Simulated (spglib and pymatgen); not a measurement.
```cif
data_La4Ni4Si8
_chemical_formula_sum 'La4 Si8 Ni4'
_space_group_name_H-M_alt 'Cmcm'
_space_group_IT_number 63
_space_group_name_Hall '-C 2c 2'
_cell_length_a 4.22980
_cell_length_b 16.61913
_cell_length_c 4.08984
_cell_angle_alpha 90.000
_cell_angle_beta 90.000
_cell_angle_gamma 90.000
loop_
_atom_site_label
_atom_site_type_symbol
_atom_site_symmetry_multiplicity
_atom_site_Wyckoff_symbol
_atom_site_fract_x
_atom_site_fract_y
_atom_site_fract_z
_atom_site_occupancy
La1 La 4 c 0.00000 0.10788 0.25000 1
Si1 Si 4 c 0.00000 0.45897 0.25000 1
Si2 Si 4 c 0.00000 0.24991 0.75000 1
Ni1 Ni 4 c 0.00000 0.31777 0.25000 1
```

**Question.** Decompose the zone-centre vibrations into irreducible representations and say which are IR or Raman active.

**Answer.** Point group mmm, 8 atoms in the primitive cell, 24 modes. Γ = 4Ag + 4B1g + 4B3g + 4B1u + 4B2u + 4B3u. Acoustic: B1u + B2u + B3u. IR active: 3B1u + 3B2u + 3B3u. Raman active: 4Ag + 4B1g + 4B3g. Silent: none. (Labels as in phonopy's character tables, standard setting.)

Structure: Materials Project mp-1079037, relaxed with DFT. Worked out with spglib and pymatgen to 0.01 Å.
